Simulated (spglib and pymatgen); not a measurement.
An unreduced description of a crystal follows.

```
CELL_PARAMETERS angstrom
     -7.78134    -2.05925     2.90211
     -4.36046    -2.74723    -1.02734
     -2.71163    -3.44286     2.90001
ATOMIC_POSITIONS crystal
  Li 0.25228 0.81541 0.48103
  Li 0.75228 0.81541 0.48103
  Li 0.00228 0.31541 0.98103
  Mg 0.50228 0.31541 0.98103
```

Task: What is the symmetry of this crystal? Give space group, standard cell and sites.

Result: Tetragonal, point group 4/mmm, Pearson symbol tI8; the primitive cell holds 4 atoms. Sites, in one of the equivalent choices of origin:

Space group I4/mmm (No. 139); a = b = 4.3159 Å, c = 8.5564 Å, α = β = γ = 90.00°

```json
[
 {"atom": "Li", "site": "2b", "symmetry": "4/mmm", "x": "0.0000", "y": "0.0000", "z": "0.5000"},
 {"atom": "Li", "site": "4d", "symmetry": "-4m2", "x": "0.0000", "y": "0.5000", "z": "0.2500"},
 {"atom": "Mg", "site": "2a", "symmetry": "4/mmm", "x": "0.0000", "y": "0.0000", "z": "0.0000"}
]
```

Structure: Materials Project mp-1094159, relaxed with DFT. Analysis: spglib and pymatgen, 0.01 Å.
